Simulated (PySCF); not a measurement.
Gas-phase reaction: Al2H6 + 2 NH2 + 4 Cl = 2 AlCl2NH2 + 3 H2

Method: PySCF energies plus ideal-gas RRHO corrections (1 bar). † marks an energy on the PBE0/def2-TZVP geometry and frequencies; other levels use their own. 6-31G* has spherical d functions here. Open shells (unrestricted): NH2 (multiplicity 2), Cl (multiplicity 2, electronic degeneracy 6); the rest are closed-shell singlets. Spin-orbit splitting is ignored; it lowers the true energy and changes the entropy of Cl. B3LYP is the form with VWN-RPA correlation. Al2H6, AlCl2NH2: computed as isolated molecules; such fragments, hydroxides, amides, oligomers or adducts are transient or little studied in the gas. The harmonic model lacks anharmonicity and excited electronic states, which grow with temperature; levels with a mode under 35 cm⁻¹ are left out.

ΔH° and ΔS° at 298 K: B3LYP/6-31G* -1818 kJ, -300 J/K; B3LYP/def2-TZVP† -1865 kJ, -301 J/K; M06-2X/def2-TZVP† -2001 kJ, -301 J/K.

Problem. With the heat capacities included, give log10 K (1 bar) at 500, 600, 800, 1000, 2000 K from B3LYP/6-31G*, B3LYP/def2-TZVP†, M06-2X/def2-TZVP†.

Solution. 
```json
[
 {"T (K)": "500", "B3LYP/6-31G*": "174.4", "B3LYP/def2-TZVP†": "179.2", "M06-2X/def2-TZVP†": "193.5"},
 {"T (K)": "600", "B3LYP/6-31G*": "142.9", "B3LYP/def2-TZVP†": "146.9", "M06-2X/def2-TZVP†": "158.7"},
 {"T (K)": "800", "B3LYP/6-31G*": "103.5", "B3LYP/def2-TZVP†": "106.4", "M06-2X/def2-TZVP†": "115.3"},
 {"T (K)": "1000", "B3LYP/6-31G*": "79.8", "B3LYP/def2-TZVP†": "82.2", "M06-2X/def2-TZVP†": "89.3"},
 {"T (K)": "2000", "B3LYP/6-31G*": "32.5", "B3LYP/def2-TZVP†": "33.6", "M06-2X/def2-TZVP†": "37.2"}
]
```
